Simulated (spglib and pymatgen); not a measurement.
K$_{3}$MnPCO$_{7}$: a form to analyse

K$_{3}$MnPCO$_{7}$: monoclinic, a = 5.6722 Å, b = 7.0480 Å, c = 9.7664 Å, α = 90.00°, β = 90.94°, γ = 90.00°.

Question: Give the spacings of the planes (313) and (211) and the angle between them.

Answer: d(313) = 1.582 Å, d(211) = 2.531 Å, angle between normals 15.4°; both lie in the zone [-2 3 1].

Question: Compute d for (3 1 -2) and (331) and their interplanar angle.

Answer: d(3 1 -2) = 1.719 Å, d(331) = 1.454 Å, angle between normals 37.3°; both lie in the zone [7 -9 6].

Question: Compute d for (1 1 -2) and (201) and their interplanar angle.

Answer: d(1 1 -2) = 3.297 Å, d(201) = 2.711 Å, angle between normals 68.9°; both lie in the zone [1 -5 -2].

Coordinates from mp-1178149 of the Materials Project (computed, not measured). (spglib and pymatgen; tolerance 0.01 Å.)
